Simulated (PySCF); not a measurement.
Gas-phase reaction: AlH + C2H6 ⇌ AlH(CH3)2

Method: PySCF energies plus ideal-gas RRHO corrections (1 bar). † marks an energy on the PBE0/def2-TZVP geometry and frequencies; other levels use their own. MP2 and CCSD(T) freeze the core. 6-31G* has spherical d functions here. All species are closed-shell singlets. B3LYP is the form with VWN-RPA correlation. AlH(CH3)2: computed as isolated molecules; such fragments, hydroxides, amides, oligomers or adducts are transient or little studied in the gas. MP2 isn't extrapolated to the basis-set limit. CCSD(T) isn't extrapolated to the basis-set limit.

```json
[
 {"level": "B3LYP/6-31G*", "ΔH°(298 K), kJ": "-133"},
 {"level": "CCSD(T)/def2-TZVPP†", "ΔH°(298 K), kJ": "-155"},
 {"level": "HF/def2-TZVP†", "ΔH°(298 K), kJ": "…"},
 {"level": "MP2/def2-SVP†", "ΔH°(298 K), kJ": "…"},
 {"level": "PBE/def2-SVP", "ΔH°(298 K), kJ": "-158"},
 {"level": "PBE/def2-TZVP†", "ΔH°(298 K), kJ": "…"},
 {"level": "PBE0/def2-QZVP†", "ΔH°(298 K), kJ": "…"},
 {"level": "PBE0/def2-SVP†", "ΔH°(298 K), kJ": "-162"},
 {"level": "PBE0/def2-TZVP", "ΔH°(298 K), kJ": "-164"}
]
```

Problem. Complete the blanks.

Solution. 
- HF/def2-TZVP†, ΔH°(298 K), kJ: -133
- MP2/def2-SVP†, ΔH°(298 K), kJ: -157
- PBE/def2-TZVP†, ΔH°(298 K), kJ: -160
- PBE0/def2-QZVP†, ΔH°(298 K), kJ: -167
